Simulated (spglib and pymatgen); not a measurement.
Simulated powder pattern, Cu Kα, λ = 1.54184 Å (kinematic, ideal powder, no thermal factors, no anomalous dispersion; the 14 strongest lines at most, above 1 %, up to 2θ = 90°):

```
2θ (°)  I/Imax (%)
------  ----------
36.05          100
36.35          9.9
39.10          7.5
42.22          6.6
44.67           14
46.21          7.0
46.54           18
48.51          5.8
48.74           25
52.13          6.1
62.10          6.3
69.68           14
79.39          9.5
82.67          8.7
```

Problem. Which structure gives this pattern?
A) Dy2(B2Rh3)3, P6/mmm (No. 191), a = b = 5.5650 Å, c = 8.5264 Å, α = β = 90.00°, γ = 120.00°
B) Dy2As7Rh12, P3 (No. 143), a = b = 9.8872 Å, c = 3.9024 Å, α = β = 90.00°, γ = 120.00°
C) Yb(As2Rh3)2, P-6m2 (No. 187), a = b = 7.2918 Å, c = 3.8090 Å, α = β = 90.00°, γ = 120.00°
D) DyRhO3, Pnma (No. 62), a = 5.7560 Å, b = 7.5733 Å, c = 5.2185 Å, α = β = γ = 90.00°

Solution. B, Dy2As7Rh12, P3 (No. 143), a = b = 9.8872 Å, c = 3.9024 Å, α = β = 90.00°, γ = 120.00°

Other candidates: DyRhO3, DFT-relaxed, Materials Project mp-1212884; Dy2(B2Rh3)3, DFT-relaxed, Materials Project mp-1225361; Yb(As2Rh3)2, DFT-relaxed, Materials Project mp-20082.

The structure is the DFT-relaxed one (GGA, GGA+U or r2SCAN) of Materials Project entry mp-1225463. Analysis: spglib and pymatgen, 0.01 Å.
